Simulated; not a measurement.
**How well the gap of K2ZrI3Br3 (vacancy-ordered double perovskite-derived) (R3m) can be computed**

The study climbs from cheap functionals to G0W0 on K2ZrI3Br3 (vacancy-ordered double perovskite-derived) (R3m) and then asks what each convergence step is worth.

Method: density functionals, hybrids, G0W0, plane waves, PAW.

**1. Starting point**

The structure is trigonal, space group R3m (No. 160). The conventional cell has a = 9.062 Å, b = 9.062 Å, c = 22.197 Å, α = 90.00°, β = 90.00°, γ = 120.00°. Nearest to K lie 6 I at 4.53 Å and 6 Br at 4.53 Å. Nearest to K lie 6 Br at 4.53 Å and 6 I at 4.53 Å. Nearest to Zr lie 3 Br at 3.02 Å and 3 I at 3.02 Å. Nearest to I lie 1 Zr at 3.02 Å. Br has 1 Zr at 3.02 Å nearest. It derives from K2ZrI6. Farther neighbours and most contacts between anions are not listed.

The start is a generated structure, not a measured one. Spin-orbit coupling is left out unless a step names it.

**2. Relaxing the structure**

A relaxation at this level of theory: leftover forces would pass straight into the levels.

This step: DFT, PBE-D3(BJ), plane waves, PAW; PAW set soft_1.

input.yaml

```yaml
crystal:
  lattice:
    - [4.5309376761, 2.615938087, 7.3989902418]
    - [-4.5309376761, 2.615938087, 7.3989902418]
    - [0.0, -5.2318761739, 7.3989902418]
  atoms:
    - { symbol: K, position: [0.75, 0.75, 0.75] }
    - { symbol: K, position: [0.25, 0.25, 0.25] }
    - { symbol: Zr, position: [1.0, 0.0, 0.0] }
    - { symbol: I, position: [0.7641509434, 0.2358490566, 0.7641509434] }
    - { symbol: Br, position: [0.7641509434, 0.2358490566, 0.2358490566] }
    - { symbol: I, position: [0.2358490566, 0.7641509434, 0.7641509434] }
    - { symbol: Br, position: [0.2358490566, 0.7641509434, 0.2358490566] }
    - { symbol: Br, position: [0.2358490566, 0.2358490566, 0.7641509434] }
    - { symbol: I, position: [0.7641509434, 0.7641509434, 0.2358490566] }
kpoints:
  mp_grid: { grid: [4, 4, 4] }
hamiltonian:
  xc: pbe
  dispersion: d3bj
  pseudopotentials: { kind: paw, paw: { folder: soft_1 } }
scf:
  occupations: { method: fermi_dirac, width: 0.02 }
relax:
  f_tol: 0.01
  max_steps: 100
  cell: {}
```

On the command line:

```
> dft run input.yaml --threads 2 --pin off --max-ram 92160MiB --backend cuda --events-out ev --progress --plain --runs-dir out --devices 1 --max-vram 13GiB
```

Numbers of over 12 decimals in the logs are rounded to 6 here.

Log:

```text
GPUs: using 1 of 1 available (devices: 1).
Engine: dft, x86_64-unknown-linux-gnu
Pseudopotentials: kind: paw
Pseudopotential: K, paw, valence charge 9, recommended cutoff 420 eV (normal), soft_1/K.paw
Pseudopotential: Zr, paw, valence charge 12, recommended cutoff 420 eV (normal), soft_1/Zr.paw
Pseudopotential: I, paw, valence charge 17, recommended cutoff 420 eV (normal), soft_1/I.paw
Pseudopotential: Br, paw, valence charge 7, recommended cutoff 420 eV (normal), soft_1/Br.paw
Functional definition: PBE
  parameter kappa = 0.804
  parameter beta = 0.066725
  exchange = pbe_x(kappa = kappa, mu = beta*pi^2/3)
  correlation = pbe_c(beta = beta)
device memory: the entry about to start is reckoned to put 3.9 GiB on a device that reports 52.8 GiB free (of which the cap on the GPU budget leaves the run 13.0 GiB)
GPU FFT provider: cuFFT
GPU libraries: cuBLAS 13.8.2, cuFFT 12.4.0, cuSOLVER 12.3.4
Crystal: 9 atoms, lattice volume = 526.186 Å³
Basis set: ecut = 420 eV, 10177 PW (Γ), exchange–correlation on 128×128×128 points (8 copies of the dense FFT grid, shifted against one another)
Bands: 62, of which v1, the nominal top of the filled ones, is band 51 counted from 1 (50 counted from 0)
Symmetry: 6 space group operations
Space group: R3m (ITA 160), of the structure as read, at distance tolerance 8.1e-5 Å
k-points: 13 of 64 (time reversal used)
Non-local potential: K, projectors of the file, l = 0: 3, l = 1: 2, l = 2: 2
Non-local potential: Zr, projectors of the file, l = 0: 3, l = 1: 2, l = 2: 2, l = 3: 1
Non-local potential: I, projectors of the file, l = 0: 2, l = 1: 2, l = 2: 2, l = 3: 1
Non-local potential: Br, projectors of the file, l = 0: 2, l = 1: 2, l = 2: 2
PAW form: soft (Blöchl's): semilocal exchange-correlation on the pseudo side does not see the compensation charge
PAW one-centre angular grid: K, 110 points (default); XC on 64 Gauss nodes
PAW one-centre angular grid: Zr, 590 points (default); XC on 64 Gauss nodes
PAW one-centre angular grid: I, 590 points (default); XC on 64 Gauss nodes
PAW one-centre angular grid: Br, 110 points (default); XC on 64 Gauss nodes
Initial density: superposition of atomic densities (chi_scale 0.1, normalization cell, long waves kept (reshape's long-wave potential 0.04 eV rms))
Initial wavefunctions: pseudopotential atomic-orbital guess
GPU buffer pool allocated for 262144 grid points (all kernels)
GPU transforms: local potential and band sums: pruned to the plane-wave sphere, on 64×64×64
Functional: x = pbe(κ = 0.804, μ = 0.219515), c = pbe(β = 0.066725)
SCF iter   1: F=—  HF=-38164.180302 eV  |F-HF|=—  |Δ(HF+E_count)|=         —  Δρ=4.13e-2  dr2=3.30e1  ethr=3.10e-3  ⟨swp⟩=12.8  Hψ=4118  notcnv=0  defer=2
[...]
SCF converged after 6 iterations
Free energy (F): -38162.770455 eV
Harris-Foulkes:  -38162.770455 eV  (|F-HF|=1.46e-11)
Internal energy: -38162.770455 eV  (E = F + TS)
E sigma→0 (E₀):  -38162.770455 eV
Fermi energy:    4.946734 eV
--- Per-component energies (eV) ---
  E_band       = -1659.439482
  E_kinetic    = 1696.580740
  E_local      = -10429.279133  (includes V_loc(G=0)·N_el)
  E_nonlocal   = 600.103159
  E_hartree    = 4401.576515
  E_xc         = -1340.848879
  E_vxc        = -1174.200644  (∫ρ·V_xc dr)
  E_paw        = -25820.798113  (= ΣΔE_a)
  E_vpaw       = -1155.789563  (= ΣTr[D̂ρ^β])
  E_aug_tail   = -0.007493  (compensation charges beyond the density's cutoff)
  E_ewald      = -7267.756147
  E_disp       = -2.341105  (pairwise vdW)
  E_smearing   = -0.000000  (= −TS)
  E_closure    = 0.000000  (closes the sum)
  Σ components = -38162.770455   (vs F -38162.770455, Δ=0.00e0)
--- Forces (eV/Å), atoms counted from 1 ---
  atom   1  K      0.00000000     0.00000000     0.00343863
  atom   2  K     -0.00000000     0.00000000     0.00267578
  atom   3  Zr     0.00000000    -0.00000000    -0.00751223
  atom   4  I     -0.00042870     0.00024751    -0.00178163
  atom   5  Br    -0.00300900    -0.00173725     0.00224858
  atom   6  I      0.00042870     0.00024751    -0.00178163
  atom   7  Br     0.00300900    -0.00173725     0.00224858
  atom   8  Br    -0.00000000     0.00347449     0.00224858
  atom   9  I     -0.00000000    -0.00049502    -0.00178163
  max |Σ_I F_I| component: 3.04e-6 eV/Å
--- Stress (GPa, compression-positive) ---
       -0.010759       0.000000       0.000000
        0.000000      -0.010759       0.000000
        0.000000       0.000000       0.018758
  P = ⅓ Tr σ = -0.0009 GPa (-0.009 kbar)
--- Band table (eV; the first three rows and the last of 13) ---
  k-point 0: bands = [... 47 lower, 3.4611, 3.9966, 4.0717, 4.0717, 5.8457, 5.8457, 5.8554, 7.4976, ... 7 higher]
  k-point 1: bands = [... 47 lower, 3.4234, 3.6342, 3.7113, 3.9523, 5.9454, 6.0067, 6.0134, 8.0067, ... 7 higher]
  k-point 2: bands = [... 47 lower, 3.2963, 3.3862, 3.4579, 3.8553, 6.0019, 6.1288, 6.1314, 8.2669, ... 7 higher]
  k-point 12: bands = [... 47 lower, 2.8192, 3.7880, 3.8640, 3.8640, 5.9813, 6.1431, 6.1431, 8.2997, ... 7 higher]
--- Relaxed structure (12 steps of the walk, 12 accepted, 1 SCFs on fresh bases) ---
  F+E_penalty+E_count = -38162.77045536 eV   max|allowed force component| = 7.513e-3 eV/Å   (the final SCF, on the basis selected at the relaxed cell)
  cell:  # Å, volume = 333.9957 Å³
    - [3.918402, 2.262290, 6.279604]
    - [-3.918402, 2.262290, 6.279604]
    - [0, -4.524581, 6.279604]
  atoms:
    - { symbol: K, position: [0.749608, 0.749608, 0.749608] }
    - { symbol: K, position: [0.255550, 0.255550, 0.255550] }
    - { symbol: Zr, position: [1.006544, 0.0065443, 0.0065443] }
    - { symbol: I, position: [0.746122, 0.250530, 0.746122] }
    - { symbol: Br, position: [0.758564, 0.243479, 0.243479] }
    - { symbol: I, position: [0.250530, 0.746122, 0.746122] }
    - { symbol: Br, position: [0.243479, 0.758564, 0.243479] }
    - { symbol: Br, position: [0.243479, 0.243479, 0.758564] }
    - { symbol: I, position: [0.746122, 0.746122, 0.250530] }
```

Elapsed: 43 s, on 1 × NVIDIA H100 80GB HBM3 (shared by 6 runs) with 2 threads of AMD EPYC 7R13 (Zen 3), shared host; peak memory 1.1 GiB; 44 s of CPU time.

The steps of the relaxation:

| step | energy less that of the first step (eV) | largest force component (eV/Å) | pressure (GPa) | volume (Å³) |
| --- | --- | --- | --- | --- |
| 1 | 0.0000 | 1.3036 | -3.76 | 526.19 |
| 2 | -1.4877 | 1.3533 | -2.33 | 483.62 |
| 3 | -2.1432 | 0.9047 | 0.30 | 415.49 |
| 4 | -2.7373 | 0.3571 | -0.17 | 364.17 |
| 5 | -2.8086 | 0.1610 | 1.15 | 314.56 |
| 6 | -2.8657 | 0.1101 | -0.31 | 339.90 |
| 7 | -2.8752 | 0.0222 | -0.04 | 335.51 |
| 8 | -2.8758 | 0.0100 | -0.01 | 334.00 |
| 9 | -2.8758 | 0.0079 | 0.00 | 333.86 |
| 10 | -2.8759 | 0.0072 | 0.01 | 333.88 |
| 11 | -2.8760 | 0.0061 | 0.00 | 334.01 |
| 12 | -2.8761 | 0.0075 | 0.00 | 334.00 |
| 13* | -2.8726 | 0.0075 | 0.00 | 334.00 |

Relaxation steps marked * repeat the geometry before them on a plane-wave basis chosen anew for their cell, so energy and pressure can jump there.

Forces are held to the 6 operations that the run works with; a distortion that breaks them can't arise in this run.

| cell as run | before | after | change |
| --- | --- | --- | --- |
| a (Å) | 9.062 | 7.740 | -14.6 % |
| b (Å) | 9.062 | 7.740 | -14.6 % |
| c (Å) | 9.062 | 7.740 | -14.6 % |
| α (°) | 60.00 | 60.83 | +1.4 % |
| β (°) | 60.00 | 60.83 | +1.4 % |
| γ (°) | 60.00 | 60.83 | +1.4 % |
| volume (Å³/atom) | 58.47 | 37.11 | -36.5 % |

The atoms that moved most (Å, as changes of fractional coordinates times the final cell):

| atom | dx | dy | dz | length |
| --- | --- | --- | --- | --- |
| I6 | 0.128 | 0.074 | -0.134 | 0.200 |
| I4 | -0.128 | 0.074 | -0.134 | 0.200 |
| I9 | 0.000 | -0.148 | -0.134 | 0.200 |
| Zr3 | 0.000 | 0.000 | 0.123 | 0.123 |
| K2 | 0.000 | 0.000 | 0.105 | 0.105 |
| Br7 | 0.052 | -0.030 | 0.061 | 0.085 |
| Br5 | -0.052 | -0.030 | 0.061 | 0.085 |
| Br8 | 0.000 | 0.060 | 0.061 | 0.085 |

**3. PBE bands**

Levels along a band path, at the cheap level, show where the edges lie and whether the meshes to come will hold them.

This step: DFT, PBE, plane waves, PAW; PAW set soft_1.

input.yaml

```yaml
crystal:
  lattice:
    - [3.9184020404, 2.2622904728, 6.2796037417]
    - [-3.9184020404, 2.2622904728, 6.2796037417]
    - [0.0, -4.5245809456, 6.2796037417]
  atoms:
    - { symbol: K, position: [0.7496083814, 0.7496083814, 0.7496083814] }
    - { symbol: K, position: [0.2555503225, 0.2555503225, 0.2555503225] }
    - { symbol: Zr, position: [1.0065443007, 0.0065443007, 0.0065443007] }
    - { symbol: I, position: [0.746122116, 0.2505301013, 0.746122116] }
    - { symbol: Br, position: [0.7585637816, 0.2434794402, 0.2434794402] }
    - { symbol: I, position: [0.2505301013, 0.746122116, 0.746122116] }
    - { symbol: Br, position: [0.2434794402, 0.7585637816, 0.2434794402] }
    - { symbol: Br, position: [0.2434794402, 0.2434794402, 0.7585637816] }
    - { symbol: I, position: [0.746122116, 0.746122116, 0.2505301013] }
kpoints:
  mp_grid: { grid: [4, 4, 4] }
  band_path:
    path:
      - [[0.0, 0.0, 0.0], [-0.5, -0.5, -0.5], [-0.75, -0.5, -0.25]]
      - [[-0.5, -0.25, 0.25], [-0.5, 0.0, 0.0], [0.0, 0.0, 0.0], [-0.375, 0.0, 0.375]]
      - [[-0.625, -0.375, 0.0], [-0.5, -0.5, 0.0], [0.0, 0.0, 0.0]]
    npoints: 10
hamiltonian:
  xc: pbe
  pseudopotentials: { kind: paw, paw: { folder: soft_1 } }
scf:
  occupations: { method: fermi_dirac, width: 0.02 }
  n_extra_bands: 7
output:
  eigenvalues: true
  forces: true
  stress: true
  write_density: true
  write_potential: true
  elf: true
  volumetric_format: npy
```

Log:

```text
[...]
GPUs: using 1 of 1 available (devices: 1).
[...]
GPU FFT provider: cuFFT
GPU libraries: cuBLAS 13.8.2, cuFFT 12.4.0, cuSOLVER 12.3.4
Crystal: 9 atoms, lattice volume = 333.996 Å³
Basis set: ecut = 420 eV, 6507 PW (Γ), exchange–correlation on 108×108×108 points (8 copies of the dense FFT grid, shifted against one another)
Bands: 58, of which v1, the nominal top of the filled ones, is band 51 counted from 1 (50 counted from 0)
Symmetry: 6 space group operations
[...]
k-points: 13 of 64 (time reversal used)
[...]
GPU buffer pool allocated for 157464 grid points (all kernels)
[...]
SCF iter   1: F=—  HF=-38166.197049 eV  |F-HF|=—  |Δ(HF+E_count)|=         —  Δρ=5.46e-2  dr2=3.63e1  ethr=3.10e-3  ⟨swp⟩=12.2  Hψ=3573  notcnv=0
[...]
SCF iter  10: F=-38160.429351 eV  HF=-38160.429351 eV  |F-HF|=4.16e-8  |Δ(HF+E_count)|=   6.93e-7  Δρ=2.91e-6  dr2=4.02e-8  ethr=9.80e-11  ⟨swp⟩=21.7  Hψ=7517  notcnv=0
SCF 1 converged in 10 iterations: F = -38160.429351 eV  dr2 = 4.02e-8
[...]
NSCF: frozen V_eff on 73 k-points
SCF converged after 10 iterations
Free energy (F): -38160.429351 eV
[...]
Internal energy: -38160.429351 eV  (E = F + TS)
E sigma→0 (E₀):  -38160.429351 eV
Fermi energy:    4.946725 eV
[...]
--- Forces (eV/Å), atoms counted from 1 ---
  atom   1  K     -0.00000000    -0.00000000     0.00288597
  atom   2  K      0.00000000     0.00000000     0.00364668
  atom   3  Zr     0.00000000     0.00000000    -0.01527276
  atom   4  I      0.00278831    -0.00160983     0.00389733
  atom   5  Br     0.00089242     0.00051524    -0.00098487
  atom   6  I     -0.00278831    -0.00160983     0.00389733
  atom   7  Br    -0.00089242     0.00051524    -0.00098487
  atom   8  Br     0.00000000    -0.00103048    -0.00098487
  atom   9  I     -0.00000000     0.00321967     0.00389733
  max |Σ_I F_I| component: 2.71e-6 eV/Å
--- Stress (GPa, compression-positive) ---
        1.120242       0.000000       0.000000
       -0.000000       1.120242       0.000000
        0.000000       0.000000       1.151888
  P = ⅓ Tr σ = 1.1308 GPa (11.308 kbar)
--- Band table (eV; the first three rows and the last of 13) ---
  k-point 0: bands = [... 47 lower, 3.4611, 3.9966, 4.0717, 4.0717, 5.8457, 5.8457, 5.8554, 7.4975, ... 3 higher]
  k-point 1: bands = [... 47 lower, 3.4233, 3.6342, 3.7113, 3.9522, 5.9454, 6.0067, 6.0134, 8.0066, ... 3 higher]
  k-point 2: bands = [... 47 lower, 3.2963, 3.3862, 3.4578, 3.8553, 6.0019, 6.1288, 6.1314, 8.2669, ... 3 higher]
  k-point 12: bands = [... 47 lower, 2.8192, 3.7880, 3.8639, 3.8639, 5.9813, 6.1431, 6.1431, 8.2997, ... 3 higher]
```

Wall time 16 s (1 × NVIDIA H100 80GB HBM3 (shared by 6 runs) with 2 threads); peak memory 1.1 GiB.

Reading the cycles: dr2 is the Hartree energy of the density residual (eV), the measure of convergence; HF is the Harris–Foulkes estimate of the energy, which meets the free energy F at convergence.

Numbers from this step:

```yaml
pressure: 1.131 GPa
filled_bands: 51
gap: 1.774 eV
valence_top_at: Γ
conduction_bottom_at: Γ
least_direct_gap: 1.774 eV
```

The gap is direct, at Γ.

Electronic bands along the path, in eV, zero at the top of the highest nominally filled band:

| point | band 48 | band 49 | band 50 | band 51 | band 52 | band 53 | band 54 | band 55 |
| --- | --- | --- | --- | --- | --- | --- | --- | --- |
| Γ | -0.61 | -0.08 | 0.00 | 0.00 | 1.77 | 1.77 | 1.78 | 3.43 |
| halfway | -0.95 | -0.18 | -0.12 | -0.12 | 1.86 | 1.94 | 1.94 | 3.98 |
| T | -1.25 | -0.28 | -0.21 | -0.21 | 1.91 | 2.07 | 2.07 | 4.23 |
| halfway | -1.16 | -0.68 | -0.37 | -0.30 | 2.01 | 2.08 | 2.22 | 3.92 |
| H2 | -1.21 | -1.06 | -0.55 | -0.50 | 2.08 | 2.08 | 2.36 | 3.69 |
| jump to H0 | -1.21 | -1.06 | -0.55 | -0.50 | 2.08 | 2.08 | 2.36 | 3.69 |
| halfway | -0.80 | -0.72 | -0.68 | -0.57 | 2.02 | 2.07 | 2.21 | 3.90 |
| L | -0.78 | -0.69 | -0.61 | -0.22 | 1.93 | 2.06 | 2.06 | 4.20 |
| halfway | -0.65 | -0.44 | -0.36 | -0.12 | 1.87 | 1.94 | 1.94 | 3.93 |
| Γ | -0.61 | -0.08 | 0.00 | 0.00 | 1.77 | 1.77 | 1.78 | 3.43 |
| halfway | -0.73 | -0.60 | -0.44 | -0.25 | 1.95 | 1.99 | 2.00 | 4.08 |
| S0 | -1.11 | -0.88 | -0.75 | -0.38 | 1.92 | 2.27 | 2.29 | 3.64 |
| jump to S2 | -1.11 | -0.88 | -0.75 | -0.38 | 1.92 | 2.27 | 2.29 | 3.64 |
| halfway | -1.11 | -1.06 | -0.79 | -0.16 | 1.83 | 2.34 | 2.34 | 3.47 |
| F | -1.22 | -1.01 | -0.81 | -0.06 | 1.78 | 2.35 | 2.36 | 3.41 |
| halfway | -0.78 | -0.55 | -0.54 | -0.04 | 1.78 | 2.09 | 2.09 | 3.88 |
| Γ | -0.61 | -0.08 | 0.00 | 0.00 | 1.77 | 1.77 | 1.78 | 3.43 |

ELF in the ac plane of the cell as run, not the conventional one, at fractional y = 0.243, with atoms of K and I and Br within 0.2 Å of it. It is the smooth field of the valence electrons, not physical close to the nuclei.

Values, 12 rows by 16 columns, each cell a mean:
```
0.24 0.57 0.73 0.73 0.55 0.20 0.03 0.18 0.60 0.75 0.72 0.62 0.45 0.21 0.08 0.07
0.38 0.77 0.84 0.77 0.84 0.72 0.25 0.13 0.62 0.77 0.60 0.49 0.59 0.65 0.35 0.11
0.25 0.70 0.78 0.21 0.28 0.82 0.69 0.15 0.34 0.73 0.50 0.28 0.33 0.48 0.67 0.34
0.17 0.35 0.77 0.71 0.46 0.78 0.85 0.42 0.09 0.52 0.69 0.44 0.31 0.35 0.64 0.61
0.32 0.07 0.34 0.71 0.85 0.87 0.81 0.49 0.07 0.10 0.46 0.69 0.66 0.65 0.74 0.73
0.22 0.03 0.03 0.14 0.37 0.53 0.45 0.16 0.03 0.05 0.08 0.18 0.40 0.60 0.70 0.62
0.03 0.08 0.29 0.30 0.14 0.04 0.04 0.03 0.15 0.48 0.59 0.49 0.28 0.12 0.14 0.13
0.02 0.37 0.80 0.85 0.78 0.47 0.08 0.05 0.44 0.79 0.88 0.86 0.84 0.67 0.31 0.05
0.04 0.26 0.80 0.81 0.73 0.85 0.54 0.05 0.30 0.78 0.87 0.39 0.30 0.78 0.79 0.42
0.20 0.04 0.42 0.80 0.82 0.86 0.77 0.19 0.05 0.47 0.79 0.70 0.30 0.59 0.86 0.70
0.21 0.03 0.03 0.23 0.53 0.67 0.53 0.12 0.01 0.07 0.31 0.64 0.80 0.83 0.81 0.63
0.11 0.13 0.20 0.14 0.04 0.06 0.04 0.03 0.15 0.28 0.21 0.17 0.30 0.44 0.44 0.27
```
Columns run along a (7.7 Å), rows up along c (7.7 Å). Atoms in or near the plane, at fractional coordinates: K at (0.26, 0.26), I at (0.75, 0.75), Br at (0.76, 0.24), Br at (0.24, 0.76).

Electrostatic potential energy in the ac plane of the cell as run, not the conventional one, at fractional y = 0.243, with atoms of K and I and Br within 0.2 Å of it. With pseudopotentials it is smooth inside the atoms' cores, unlike the true potential.

Ten even steps from '0' (-51 eV) to '9' (9 eV), each cell a mean:
```
9999999999999999999999
9998899999999888899999
9986468999999744579999
9973014899999623337999
9983000489999636853799
9996000179999845883589
9998510269999973563489
9999864579999997432489
9999998899999999866789
9999999999999999999999
9999999999999999999999
9999999999999999999999
9998889999999999999999
9987567899999976789999
9985224689999852148999
9986211479999840004899
9997311268999961001699
9998632258999985000489
9999876578999998633689
9999998889999999987899
9999999999999999999999
9999999999999999999999
```
Columns run along a (7.7 Å; values clipped at the 3rd and 97th percentile), rows up along c (7.7 Å). Atoms in or near the plane, at fractional coordinates: K at (0.26, 0.26), I at (0.75, 0.75), Br at (0.76, 0.24), Br at (0.24, 0.76).

**4. PBE+SOC**

Spin-orbit coupling can split or shift the edges; a non-collinear run measures by how much.

This step: DFT, PBE with spin-orbit coupling, plane waves, PAW; PAW set soft_1.

input.yaml, the sections that differ from step 3:

```yaml
kpoints:
  mp_grid: { grid: [4, 4, 4] }
  band_path:
    path:
      - [0.0, 0.0, 0.0]
      - [-0.5, -0.5, -0.5]
      - [-0.75, -0.5, -0.25]
      - [-0.5, -0.25, 0.25]
      - [-0.5, 0.0, 0.0]
      - [-0.375, 0.0, 0.375]
      - [-0.625, -0.375, 0.0]
      - [-0.5, -0.5, 0.0]
    npoints: 1
hamiltonian:
  xc: pbe
  pseudopotentials: { kind: paw_fr, paw: { folder: soft_1 } }
scf:
  occupations: { method: fixed }
  n_extra_bands: 14
magnetization:
  noncollinear: true
  spin_orbit: true
# crystal, output: as in step 3
```

Log:

```text
[...]
GPUs: using 1 of 1 available (devices: 1).
[...]
non-collinear run that drives no moment, with spin-orbit: no starting moment large enough to seed its density (crystal.atoms[].spin), no starting occupations that ask for one, no magnetisation constraint and no magnetic field, so the semilocal B_xc is pinned to zero
[...]
k-point 0: bands = [... 98 lower, 4.1634, 4.1634, 4.3421, 4.3421, 5.8291, 5.8291, 5.8376, 5.8376, ... 10 higher]
  k-point 1: bands = [... 98 lower, 3.8570, 3.8713, 4.0960, 4.1126, 5.9348, 5.9442, 5.9916, 5.9937, ... 10 higher]
  k-point 2: bands = [... 98 lower, 3.5642, 3.5642, 3.9796, 3.9796, 6.0021, 6.0021, 6.1101, 6.1101, ... 10 higher]
  k-point 12: bands = [... 98 lower, 3.8851, 3.8851, 4.1318, 4.1318, 5.9846, 5.9846, 6.1206, 6.1206, ... 10 higher]
[key lines of the parts left out:]
SCF converged after 10 iterations
Magnetization: |M| = 0.0000 μB,  M = (+0.0000, +0.0000, +0.0000) μB
Free energy (F): -38171.529289 eV
Fermi energy:    4.342054 eV
P = ⅓ Tr σ = 1.1607 GPa (11.607 kbar)
```

Elapsed: 9.3 s, on 1 × NVIDIA H100 80GB HBM3 (shared by 6 runs) with 2 threads; peak memory 1.6 GiB; 11 s of CPU time.

This step gave:

* pressure: 1.161 GPa
* gap: 1.487 eV
* valence top at: Γ
* conduction bottom at: Γ
* least direct gap: 1.487 eV

The gap stands −0.29 eV against PBE.

(Continued in part 2 of 2.)

[Paths, hosts, dates, memory and timing lines, banners, echoed tables and standing remarks are left out of the program output.]

[Logs are printed without paths, hosts, clocks, repeated set-up lines and the standing remarks that a program may print on its own settings, such as how far it seeks lower states.]

[Runs of the session that timed out or met a known fault of the program may be left out.]

[Cells called generated may have been cut or substituted from an entry of the Crystallography Open Database or the Materials Project.]

[Hosts, paths, dates, database ids (printed as entryN), source tags and the programs' standing remarks are cut or masked in the printed files.]
